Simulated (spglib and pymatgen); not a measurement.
Simulated powder pattern, Fe Kα, λ = 1.93735 Å (kinematic, ideal powder, no thermal factors, no anomalous dispersion; the 14 strongest lines at most, above 1 %, up to 2θ = 90°):

| 2θ (°) | I/Imax (%) |
|---|---|
| 15.76 | 8.3 |
| 29.74 | 9.1 |
| 30.28 | 7.7 |
| 31.85 | 8.4 |
| 33.52 | 44 |
| 33.59 | 100 |
| 34.00 | 8.5 |
| 42.37 | 8.1 |
| 45.43 | 8.8 |
| 47.82 | 28 |
| 48.55 | 28 |
| 50.94 | 26 |
| 57.62 | 15 |
| 61.75 | 7.9 |

Question: Which structure gives this pattern?
(A) Ba4(Sn3Bi)3, P6₃/mmc (No. 194), a = b = 7.4261 Å, c = 22.2925 Å, α = β = 90.00°, γ = 120.00°
(B) BaGa3Sn, I4mm (No. 107), a = b = 4.8921 Å, c = 10.7876 Å, α = β = γ = 90.00°
(C) Ba3(SnAs2)2, P2₁/c (No. 14), a = 8.1619 Å, b = 20.0704 Å, c = 8.0193 Å, α = γ = 90.00°, β = 112.32°
(D) CdSnAs2, P-4m2 (No. 115), a = b = 4.3585 Å, c = 6.1925 Å, α = β = γ = 90.00°

Answer: C, Ba3(SnAs2)2, P2₁/c (No. 14), a = 8.1619 Å, b = 20.0704 Å, c = 8.0193 Å, α = γ = 90.00°, β = 112.32°

Other candidates: BaGa3Sn, DFT-relaxed, Materials Project mp-1227967; CdSnAs2, DFT-relaxed, Materials Project mp-1226725; Ba4(Sn3Bi)3, DFT-relaxed, Materials Project mp-1214568.

Structure: Materials Project mp-17470, relaxed with DFT. Worked out with spglib and pymatgen to 0.01 Å.
